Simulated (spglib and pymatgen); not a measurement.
Dy(Mo$_{3}$S$_{4}$)$_{2}$: one structure

```cif
data_Dy3Mo18S24
_chemical_formula_sum 'Dy3 Mo18 S24'
_space_group_name_H-M_alt 'R-3 :H'
_space_group_IT_number 148
_space_group_name_Hall '-R 3'
_cell_length_a 9.12258
_cell_length_b 9.12258
_cell_length_c 11.32370
_cell_angle_alpha 90.000
_cell_angle_beta 90.000
_cell_angle_gamma 120.000
loop_
_atom_site_label
_atom_site_type_symbol
_atom_site_symmetry_multiplicity
_atom_site_Wyckoff_symbol
_atom_site_fract_x
_atom_site_fract_y
_atom_site_fract_z
_atom_site_occupancy
Dy1 Dy 3 a 0.00000 0.00000 0.00000 1
Mo1 Mo 18 f 0.15798 0.17585 0.40227 1
S1 S 6 c 0.00000 0.00000 0.23839 1
S2 S 18 f 0.04447 0.33087 0.08239 1
```

**Question.** Compute the powder pattern for Cu Kα radiation (λ = 1.54184 Å).

**Answer.** Simulated powder pattern, Cu Kα, λ = 1.54184 Å (kinematic, ideal powder, no thermal factors, no anomalous dispersion; the 30 strongest lines at most, above 1 %, up to 2θ = 90°):

| 2θ (°) | d (Å) | I/Imax (%) | hkl |
|---|---|---|---|
| 13.67 | 6.479 | 86 | (1 0 -1 1) |
| 19.29 | 4.602 | 84 | (0 1 -1 2) |
| 19.46 | 4.561 | 72 | (1 1 -2 0) |
| 23.57 | 3.775 | 28 | (0003) |
| 23.86 | 3.730 | 36 | (0 2 -2 1) |
| 30.75 | 2.908 | 26 | (2 -1 -1 3)+(1 1 -2 3) |
| 30.97 | 2.887 | 86 | (2 1 -3 1)+(3 -1 -2 1) |
| 33.94 | 2.641 | 70 | (1 2 -3 2)+(3 -2 -1 2) |
| 34.04 | 2.633 | 11 | (3 0 -3 0) |
| 39.15 | 2.301 | 16 | (0 2 -2 4) |
| 41.48 | 2.177 | 65 | (0 1 -1 5) |
| 42.00 | 2.151 | 98 | (1 3 -4 1)+(4 -3 -1 1) |
| 44.08 | 2.054 | 73 | (3 -1 -2 4)+(2 1 -3 4) |
| 44.33 | 2.043 | 41 | (4 -1 -3 2)+(3 1 -4 2) |
| 46.52 | 1.952 | 100 | (2 2 -4 3)+(4 -2 -2 3) |
| 48.22 | 1.887 | 14 | (0006) |
| 51.03 | 1.790 | 23 | (3 2 -5 1)+(5 -2 -3 1) |
| 52.83 | 1.733 | 17 | (4 -3 -1 4)+(1 3 -4 4) |
| 53.05 | 1.726 | 20 | (2 3 -5 2)+(5 -3 -2 2) |
| 53.12 | 1.724 | 15 | (4 1 -5 0)+(1 4 -5 0) |
| 58.89 | 1.568 | 11 | (1 4 -5 3)+(4 1 -5 3) |
| 60.67 | 1.526 | 35 | (5 -2 -3 4)+(3 2 -5 4) |
| 64.04 | 1.454 | 24 | (2 2 -4 6)+(4 -2 -2 6) |
| 71.67 | 1.317 | 24 | (6 0 -6 0) |
| 72.65 | 1.301 | 12 | (1 3 -4 7)+(4 -3 -1 7) |
| 73.01 | 1.296 | 10 | (5 0 -5 5) |
| 74.13 | 1.279 | 11 | (1 2 -3 8)+(3 -2 -1 8) |
| 75.09 | 1.265 | 11 | (5 2 -7 0)+(2 5 -7 0) |
| 79.75 | 1.202 | 20 | (6 -5 -1 5)+(1 5 -6 5) |
| 88.82 | 1.102 | 17 | (4 -2 -2 9)+(2 2 -4 9) |

The structure is the DFT-relaxed one (GGA, GGA+U or r2SCAN) of Materials Project entry mp-1103518. Worked out with spglib and pymatgen to 0.01 Å.
